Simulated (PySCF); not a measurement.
Gas-phase reaction: 2 BHCl2 → 2 BCl + Cl2 + H2

Energies from PySCF, thermal terms from the rigid-rotor harmonic-oscillator model, ideal gas at 1 bar. † marks an energy on the PBE0/def2-TZVP geometry and frequencies. MP2 freezes the core. All species are closed-shell singlets. MP2 isn't extrapolated to the basis-set limit.

PBE0/def2-QZVP† gives ΔH°(298 K) = 910 kJ.

Question: What do r2SCAN/def2-TZVP†, MP2/def2-SVP†, PBE0/def2-SVP† give?

Answer: r2SCAN/def2-TZVP†: 920 kJ; MP2/def2-SVP†: 967 kJ; PBE0/def2-SVP†: 971 kJ. For scale, ΔH°(298 K) is 910 kJ at this level, 874 kJ at ωB97M-V/def2-TZVP†, and runs from 833 to 971 kJ over the 20 levels computed.
